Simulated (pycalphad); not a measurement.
**Effect of Ti content in W-Ti**

Computed with pycalphad from the COST 507 light-alloy database (1999), at 1 atm. No gas phase is included, though pure Ti would boil below 3685 K. These are 1990s assessments: newer ones move some temperatures and phases. Phase fractions are per mole of atoms. Kinetics are ignored, which matters at the lower temperatures.

Task: One of these alloys has its liquidus at 3654 K, its solidus at 3546 K, and holds BCC_A2 1.00 at 1375 K. Which?
A. W-0.66Ti (at.%)
B. W-2.64Ti (at.%)
C. W-0.99Ti (at.%)
D. W-1.98Ti (at.%)

Result: B, W-2.64Ti (at.%). The others: W-0.66Ti (at.%), liquidus 3685, solidus 3657; W-0.99Ti (at.%), liquidus 3679, solidus 3638; W-1.98Ti (at.%), liquidus 3664, solidus 3583

BCC_A2 is bcc.
